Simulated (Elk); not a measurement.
Elk 10.2.4 runs on several systems. Levels: (1) DFT, PBE, all-electron FP-LAPW, Elk's shipped species files; (2) DFT, PBE, spin-polarised, all-electron FP-LAPW, Elk's shipped species files. Common settings: task = ground state, xctype = 20, maxscl = 100, mixtype = 3 (default), mixsdb = 5 (default), broydpm = [0.4, 0.15] (default), rgkmax = 7 (default), empty states an atom (nempty) = 4 (default), epspot (Hartree) = 1e-06 (default), epsengy (Hartree) = 0.0001 (default).

One run each, counts alone. The counts of a restarted run leave out the earlier run.

| no. | system | kind | level | swidth | ngridk | spinpol | reducebf | k-points after symmetry | largest matrix size | valence states | layout | self-consistent loops |
|---|---|---|---|---|---|---|---|---|---|---|---|---|
| 1 | a generated cell (prototype structure at a guessed volume, not a measured phase) of SrOs3 (space group P1 as run), 4 atoms | metal, bulk | (1) | 0.004 Hartree | 6×6×6 | not set | not set | 216 | 278 | 66 | 4 threads, 1 BLAS thread | 21 |
| 2 | a generated cell (prototype structure at a guessed volume, not a measured phase) of CaCe (space group Pm-3m), 2 atoms, spin-polarised from a ferromagnetic start | metal, bulk, spin-polarised | (2) | 0.004 Hartree | 6×6×6 | true | 0.5 | 20 | 199 | 38 | 4 threads, 1 BLAS thread | 31 |
| 3 | a generated cell (prototype structure at a guessed volume, not a measured phase) of ReTe2 (space group Fm-3m), 3 atoms | compound, bulk | (1) | 0.001 Hartree | 6×6×6 | not set | not set | 16 | 232 | 43 | 4 threads, 1 BLAS thread | 17 |
| 4 | a generated cell (prototype structure at a guessed volume, not a measured phase) of NaNb2 (space group P1 as run) (Nb4Na2), 6 atoms | metal, bulk | (1) | 0.004 Hartree | 6×6×6 | not set | not set | 216 | 430 | 59 | 4 threads, 1 BLAS thread | 21 |
| 5 | a generated cell (prototype structure at a guessed volume, not a measured phase) of FeAu (space group Fd-3m), 4 atoms, spin-polarised from a ferromagnetic start | metal, bulk, spin-polarised | (2) | 0.004 Hartree | 6×6×6 | true | 0.5 | 16 | 267 | 126 | 4 threads, 1 BLAS thread | 22 |
| 6 | a generated cell (prototype structure at a guessed volume, not a measured phase) of GaSb (space group C2/c), 4 atoms | compound, bulk | (1) | 0.001 Hartree | 6×6×4 | not set | not set | 47 | 388 | 44 | 4 threads, 1 BLAS thread | 16 |

Changes, each made alone in every run:
A. tshift: true (default) → false; start: atoms (default) → STATE.OUT of a nearby geometry
B. mixsdb: 5 (default) → 2
C. broydpm: [0.4, 0.15] (default) → [0.1, 0.15]

Q: For which of these systems does each change cut the self-consistent loops by over a quarter (and by three or more), and for which does it raise them so?

A: 
- A helps for 1, 3, 6 and costs for no system; within the bar: 4, 5; another result: 2. Ratios by kind (metal, bulk: 0.67 to 0.86; compound, bulk: 0.62 to 0.65).
- B helps for no system and costs for 1, 4; within the bar: 3, 5, 6; not converged: 2. Ratios by kind (metal, bulk: 1.6 to 2.1; compound, bulk: 1.0 to 1.0).
- C helps for no system and costs for 1, 3, 5, 6; within the bar: 4; another result: 2. Ratios by kind (metal, bulk: 1.1 to 1.4; compound, bulk: 1.5 to 1.7).

```json
[
 {"no.": "1", "before": "21", "A (ratio)": "14 (0.67)", "B (ratio)": "45 (2.1)", "C (ratio)": "30 (1.4)"},
 {"no.": "2", "before": "31", "A (ratio)": "another result", "B (ratio)": "not converged", "C (ratio)": "another result"},
 {"no.": "3", "before": "17", "A (ratio)": "11 (0.65)", "B (ratio)": "17 (1.0)", "C (ratio)": "26 (1.5)"},
 {"no.": "4", "before": "21", "A (ratio)": "18 (0.86)", "B (ratio)": "33 (1.6)", "C (ratio)": "24 (1.1)"},
 {"no.": "5", "before": "22", "A (ratio)": "20 (0.91)", "B (ratio)": "20 (0.91)", "C (ratio)": "35 (1.6)"},
 {"no.": "6", "before": "16", "A (ratio)": "10 (0.62)", "B (ratio)": "16 (1.0)", "C (ratio)": "27 (1.7)"}
]
```

Pairs with a ratio agree in their result (bars such as 2.0 meV/atom in energy).
